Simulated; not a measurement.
Job for the program: U-PBE0/def2-TZVPP on NaH+, 2S+1 = 2, a spin state set in the input, which need not be the lowest. Charge +1.

Input for the program:
```yaml
crystal:
  periodic: [false, false, false]
  atoms:
    - {symbol: H, position_ang: [0.00000000, 0.00000000, 0.00000000]}
    - {symbol: Na, position_ang: [0.00000000, 0.00000000, 1.87100000]}
basis:
  gaussian:
    orbitals: def2-TZVPP
hamiltonian:
  xc: {name: PBE0}
total_charge: 1
magnetization: {spin_polarized: true, initial_magnetization: 1}
relax: {f_tol: 0.002, max_steps: 120}
```

Task: Predict the final total energy.

Result: -162.4856 hartree.
